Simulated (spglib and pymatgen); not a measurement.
# Nb$_{2}$CS: one structure

The cell below is in an arbitrary setting: basis, origin, orientation and order of atoms are not standard.

```yaml
crystal:
  lattice:
    - [1.67180, 2.89564, 0.00000]
    - [1.67180, 2.89564, -11.58094]
    - [-1.67180, 2.89564, 0.00000]
  atoms:
    - { symbol: C, position: [0.36776, 0.29636, 0.20466] }
    - { symbol: C, position: [0.86776, 0.79636, 0.20466] }
    - { symbol: Nb, position: [0.43977, 0.89102, 0.87133] }
    - { symbol: Nb, position: [0.60643, 0.39102, 0.53799] }
    - { symbol: Nb, position: [0.29575, 0.70170, 0.53799] }
    - { symbol: Nb, position: [0.12909, 0.20170, 0.87133] }
    - { symbol: S, position: [0.78443, 0.54636, 0.87133] }
    - { symbol: S, position: [0.95109, 0.04636, 0.53799] }
```

### Question
Determine the space group and list the independent atoms.

### Answer
Hexagonal, point group 6/mmm, Pearson symbol hP8; the primitive cell holds 8 atoms. Sites, in one of the equivalent choices of origin:

Space group P6₃/mmc (No. 194); a = b = 3.344 Å, c = 11.581 Å, α = β = 90.00°, γ = 120.00°

```tsv
atom	site	symmetry	x	y	z
Nb	4f	3m.	0.3333	0.6667	0.0947
C	2a	-3m.	0.0000	0.0000	0.0000
S	2d	-6m2	0.6667	0.3333	0.2500
```

Coordinates from mp-9988 of the Materials Project (computed, not measured). Worked out with spglib and pymatgen to 0.01 Å.
